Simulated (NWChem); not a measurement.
C₂H₆GeO; SMILES C=[CH][GeH2][OH]

```xyz
10

Ge    -0.3564     0.4212    -0.0003
O      0.9780     1.5975    -0.1727
C      0.2893    -1.3366     0.5044
C      0.2652    -2.3712    -0.3415
H     -0.9766     0.3512    -1.4025
H     -1.3552     0.9519     1.0540
H      1.3951     1.8177     0.6664
H      0.6813    -1.4928     1.5177
H     -0.1149    -2.2729    -1.3652
H      0.6233    -3.3671    -0.0556
```
Atoms are numbered in this order, from 1.

All runs: NWChem. All runs use the structure optimised with PBE0/def2-SVP. B3LYP is NWChem's, with the RPA form of VWN correlation. Vertical excitations in the gas phase; the lowest state need not have the same character in each row.

### Question
Among these, which level gives the lowest value of “lowest excitation, singlet (eV)”?
A. B3LYP/def2-SVP, full TDDFT
B. PBE/def2-SVP, full TDDFT
C. Hartree-Fock/def2-SVP, TDHF

### Answer
B, PBE/def2-SVP, full TDDFT. Values: PBE/def2-SVP, full TDDFT 5.02; B3LYP/def2-SVP, full TDDFT 5.88; Hartree-Fock/def2-SVP, TDHF 7.46
